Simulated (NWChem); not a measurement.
System: C3H4ClF; SMILES C/C(F)=C\Cl

Results from NWChem. Pople sets run with spherical d functions. Geometry: optimised at PBE0/def2-SVP. Level: M06-2X/6-31G* with COSMO at NWChem's default radii, gas-phase geometry; rows give the dielectric constant.

```
dielectric constant  electrostatic solvation energy (kcal/mol)  dipole in solution (D)
-------------------  -----------------------------------------  ----------------------
2.0                                                       -1.1                    1.13
11.7                                                      -2.2                    1.25
37.5                                                      -2.3                    1.27
46.7                                                      -2.4                    1.27
78.4                                                      -2.4                    1.28
```
